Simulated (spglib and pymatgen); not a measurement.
Simulated powder pattern, Cu Kα, λ = 1.54184 Å (kinematic, ideal powder, no thermal factors, no anomalous dispersion; the 14 strongest lines at most, above 1 %, up to 2θ = 90°):

```
2θ (°)  I/Imax (%)
------  ----------
23.36           33
35.66           33
35.93          100
37.91           16
43.53           40
49.98          9.5
53.02          9.3
57.48           17
59.07           17
63.26           13
67.19           17
70.95          7.8
74.95           23
76.18          8.0
```

### Question
Which structure gives this pattern?
(A) CeSi3Ru, I4mm (No. 107), a = b = 4.1976 Å, c = 9.9320 Å, α = β = γ = 90.00°
(B) Ho(SiRu)2, I4/mmm (No. 139), a = b = 4.1580 Å, c = 9.4925 Å, α = β = γ = 90.00°
(C) HoSi3Ir, I4mm (No. 107), a = b = 4.1587 Å, c = 9.7765 Å, α = β = γ = 90.00°
(D) Si4P4Ru, P1 (No. 1), a = 4.9492 Å, b = 5.6461 Å, c = 6.1759 Å, α = 85.54°, β = 68.27°, γ = 70.68°

### Answer
B, Ho(SiRu)2, I4/mmm (No. 139), a = b = 4.1580 Å, c = 9.4925 Å, α = β = γ = 90.00°

Other candidates: Si4P4Ru, DFT-relaxed, Materials Project mp-14983; CeSi3Ru, DFT-relaxed, Materials Project mp-13120; HoSi3Ir, DFT-relaxed, Materials Project mp-1069461.

The structure is the DFT-relaxed one (GGA, GGA+U or r2SCAN) of Materials Project entry mp-5720. Analysis: spglib and pymatgen, 0.01 Å.
